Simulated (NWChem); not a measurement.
```csv
,SMILES,formula,geometry optimised at
A,O(B(O)O)[SiH3],BSiH5O3,PBE0/def2-SVP
B,CC(=O)[SiH3],C2H6OSi,PBE0/def2-SVP
C,C=C(F)C(=C)Cl,C4H4ClF,PBE0/def2-SVP
D,O=C1CC[SiH2]1,C3H6OSi,B3LYP/6-31G* (spherical d)
```

Q: Rank by dipole moment, lowest first, as NWChem gives it at LC-BLYP (range parameter 0.33 per bohr)/def2-SVP. Flexible species stand in one conformer each, which need not be the lowest.

A: C (0.21 D), B (2.33 D), D (2.60 D), A (3.22 D)
